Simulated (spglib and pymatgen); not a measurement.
Consider the following.

```cif
data_Ga18Ho4Ir6
_chemical_formula_sum 'Ho4 Ga18 Ir6'
_space_group_name_H-M_alt 'P 1'
_space_group_IT_number 1
_cell_length_a 7.48936
_cell_length_b 7.48936
_cell_length_c 9.43827
_cell_angle_alpha 90.000
_cell_angle_beta 90.000
_cell_angle_gamma 60.158
loop_
_space_group_symop_operation_xyz
  'x, y, z'
loop_
_atom_site_label
_atom_site_type_symbol
_atom_site_fract_x
_atom_site_fract_y
_atom_site_fract_z
_atom_site_occupancy
Ho1 Ho 0.33084 0.99760 0.25000 1
Ho2 Ho 0.66916 0.00240 0.75000 1
Ho3 Ho 0.99760 0.33084 0.75000 1
Ho4 Ho 0.00240 0.66916 0.25000 1
Ga1 Ga 0.87034 0.12966 0.25000 1
Ga2 Ga 0.12966 0.87034 0.75000 1
Ga3 Ga 0.66549 0.00041 0.07967 1
Ga4 Ga 0.33451 0.99959 0.92033 1
Ga5 Ga 0.33451 0.99959 0.57967 1
Ga6 Ga 0.66549 0.00041 0.42033 1
Ga7 Ga 0.00041 0.66549 0.92033 1
Ga8 Ga 0.99959 0.33451 0.07967 1
Ga9 Ga 0.99959 0.33451 0.42033 1
Ga10 Ga 0.00041 0.66549 0.57967 1
Ga11 Ga 0.66674 0.33326 0.56716 1
Ga12 Ga 0.33326 0.66674 0.43284 1
Ga13 Ga 0.33326 0.66674 0.06716 1
Ga14 Ga 0.66674 0.33326 0.93284 1
Ga15 Ga 0.45502 0.33850 0.25000 1
Ga16 Ga 0.54498 0.66150 0.75000 1
Ga17 Ga 0.33850 0.45502 0.75000 1
Ga18 Ga 0.66150 0.54498 0.25000 1
Ir1 Ir 0.67146 0.67146 0.00000 1
Ir2 Ir 0.32854 0.32854 0.00000 1
Ir3 Ir 0.32854 0.32854 0.50000 1
Ir4 Ir 0.67146 0.67146 0.50000 1
Ir5 Ir 0.00000 0.00000 0.00000 1
Ir6 Ir 0.00000 0.00000 0.50000 1
```

**Question.** Determine the space group and list the independent atoms.

**Answer.** Orthorhombic, point group mmm, Pearson symbol oS56; the primitive cell holds 28 atoms. Sites, in one of the equivalent choices of origin:

Space group Cmcm (No. 63); a = 12.962 Å, b = 7.507 Å, c = 9.438 Å, α = 90.00°, β = 90.00°, γ = 90.00°

```
atom  site  symmetry       x       y       z
----  ----  --------  ------  ------  ------
Ho      8g       ..m  0.3358  0.3334  0.2500
Ga      4c       m2m  0.0000  0.1297  0.2500
Ga     16h         1  0.1670  0.1675  0.0797
Ga      8f       m..  0.0000  0.6667  0.0672
Ga      8g       ..m  0.1032  0.4417  0.2500
Ir      8e       2..  0.3285  0.0000  0.0000
Ir      4a     2/m..  0.0000  0.0000  0.0000
```

Structure: Materials Project mp-1212420, relaxed with DFT. By spglib and pymatgen, symprec 0.01 Å.
